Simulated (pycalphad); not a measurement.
Source of the numbers: pycalphad with the COST 507 light-alloy database (1999); pressure 1 atm. The database dates from 1999; later assessments differ in places, in temperatures and in the compounds included. Amounts are mole fractions of atoms.

**Question.** Give the equilibrium state of Li-56.2Al (at.%) at 850 K.

**Answer.** 
```
T = 850.00 K, P = 101325 Pa, N = 1 mol of atoms
G = -46095 J/mol, H = -1997 J/mol, S = 51.88 J/(mol K)  (SER reference)
chemical potentials (J/mol): Li -61248, Al -34285
phase             fraction      x(Li)      x(Al)
ALLI                0.9218     0.4627     0.5373
FCC_A1              0.0782     0.1467     0.8533
```

**Question.** Give the equilibrium state of Li-56.2Al (at.%) at 900 K.

**Answer.** 
```
T = 900.00 K, P = 101325 Pa, N = 1 mol of atoms
G = -48793 J/mol, H = 1604 J/mol, S = 56.00 J/(mol K)  (SER reference)
chemical potentials (J/mol): Li -61979, Al -38517
phase             fraction      x(Li)      x(Al)
ALLI                0.8301     0.4667     0.5333
LIQUID              0.1699     0.2977     0.7023
```

Database names, with the compositions (at.%) that they take in these runs: ALLI: Al 52-54 Li 46-48. FCC_A1 is fcc.
